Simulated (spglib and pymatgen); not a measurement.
A powder of KBaBiWO6 is cubic.

Simulated powder pattern, Cu Kα1, λ = 1.54056 Å (kinematic, ideal powder, no thermal factors, no anomalous dispersion; the 18 strongest lines at most, above 1 %, up to 2θ = 90°):

```
2θ (°)  I/Imax (%)
------  ----------
17.85          6.3
20.64           26
29.35          100
34.57          4.2
36.16          2.1
41.99           29
45.97          2.2
47.23           12
52.06           41
55.48          1.5
60.89           18
64.01          1.4
65.02          6.1
69.02           19
72.91          1.7
76.72          6.1
80.48          2.9
84.19           23
```

Index the lines and give the lattice centring and cell parameters.

With 1/d² = (h² + k² + l²)/a², the values of sin²θ stand in the ratios 3 : 4 : 8 : 11 : 12 : 16 : 19 : 20 : 24 : 27 : 32 : 35 : 36 : 40 : 44 : 48 : 52 : 56. Centring F, a = b = c = 8.5988 Å, α = β = γ = 90.00°. Lines: 17.85° (111), 20.64° (200), 29.35° (220), 34.57° (311), 36.16° (222), 41.99° (400), 45.97° (331), 47.23° (420), 52.06° (422), 55.48° (511)+(333), 60.89° (440), 64.01° (531), 65.02° (442)+(600), 69.02° (620), 72.91° (622), 76.72° (444), 80.48° (640), 84.19° (642). The structure behind the pattern has space group F-43m (No. 216); the lines alone need not fix it.

Structure: Materials Project mp-1520614, relaxed with DFT. By spglib and pymatgen, symprec 0.01 Å.
